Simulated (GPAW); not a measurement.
Band structure of InAs (P1, 2 atoms in the cell).

```xyz
2
Lattice="0.0000 3.0536 3.0536 3.0536 0.0000 3.0536 3.0536 3.0536 0.0000" Properties=species:S:1:pos:R:3 pbc="T T T"
In     4.5910     4.5800     4.6029
As    -0.0107     0.0004    -0.0225
```

Method: PBE, GPAW PAW datasets PBE (gpaw-data 1.0.1) (plane waves; GPAW).

Settings: mode = pw; ecut = 550 eV; xc = PBE; kpts = 6 6 6; mesh shift (steps) = 0 0 0; occupations.name = methfessel-paxton; occupations.width = 0.1 eV; occupations.order = 0; nbands = -6; convergence.density = 1e-05 e/electron; symmetry.symmorphic = false; symmetry.tolerance = 0.0005; maxiter = 100; bandpath_npoints = 40.

The starting cell comes from a database of computed structures (which also holds hypothetical and non-ambient phases and stackings), without a prior relaxation at this level. Its atoms were displaced at random from the sites of space group no. 216. The run gives no clean gap (levels at the Fermi energy touch, overlap or are partly filled at this smearing), which alone does not show that the compound is a metal.

Levels in eV from the Fermi level, bands 6 to 13:
| point | 6 | 7 | 8 | 9 | 10 | 11 | 12 | 13 |
|---|---|---|---|---|---|---|---|---|
| Γ | -11.72 | -0.39 | -0.15 | -0.05 | 0.04 | 3.76 | 3.82 | 3.90 |
| X | -9.82 | -5.77 | -2.29 | -2.28 | 1.54 | 2.01 | 8.95 | 9.01 |
| W | -9.78 | -5.63 | -2.91 | -2.78 | 4.04 | 4.23 | 4.86 | 6.02 |
| K | -9.83 | -5.67 | -3.24 | -1.88 | 2.16 | 4.11 | 7.11 | 7.16 |
| L | -10.30 | -5.78 | -1.06 | -0.94 | 0.92 | 4.54 | 4.74 | 6.81 |
| U | -9.84 | -5.64 | -3.19 | -1.93 | 2.07 | 4.15 | 7.13 | 7.25 |

No band crosses the Fermi level by more than 0.03 eV along this path.
